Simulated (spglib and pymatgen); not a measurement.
Dy(CuO2)2 in I4₁/a

Space group I4₁/a, origin choice 1 (No. 88); a = b = 5.624 Å, c = 9.556 Å, α = β = γ = 90.00°

```
atom  site  symmetry       x       y       z
----  ----  --------  ------  ------  ------
Dy      4a      -4..  0.0000  0.0000  0.0000
Cu      8d        -1  0.2500  0.0000  0.3750
O      16f         1  0.2088  0.1452  0.1979
```

Question: Generate every atomic position in the conventional cell.

Answer: 28 atoms, in fractional coordinates:

```tsv
atom	x	y	z
Dy	0.0000	0.0000	0.0000
Dy	0.0000	0.5000	0.2500
Dy	0.5000	0.0000	0.7500
Dy	0.5000	0.5000	0.5000
Cu	0.0000	0.2500	0.6250
Cu	0.0000	0.7500	0.6250
Cu	0.2500	0.0000	0.3750
Cu	0.2500	0.5000	0.8750
Cu	0.5000	0.2500	0.1250
Cu	0.5000	0.7500	0.1250
Cu	0.7500	0.0000	0.3750
Cu	0.7500	0.5000	0.8750
O	0.1452	0.2912	0.4479
O	0.1452	0.7912	0.8021
O	0.2088	0.1452	0.1979
O	0.2088	0.6452	0.0521
O	0.2912	0.3548	0.6979
O	0.2912	0.8548	0.5521
O	0.3548	0.2088	0.9479
O	0.3548	0.7088	0.3021
O	0.6452	0.2912	0.3021
O	0.6452	0.7912	0.9479
O	0.7088	0.1452	0.5521
O	0.7088	0.6452	0.6979
O	0.7912	0.3548	0.0521
O	0.7912	0.8548	0.1979
O	0.8548	0.2088	0.8021
O	0.8548	0.7088	0.4479
```

The structure is the DFT-relaxed one (GGA, GGA+U or r2SCAN) of Materials Project entry mp-9420. (spglib and pymatgen; tolerance 0.01 Å.)
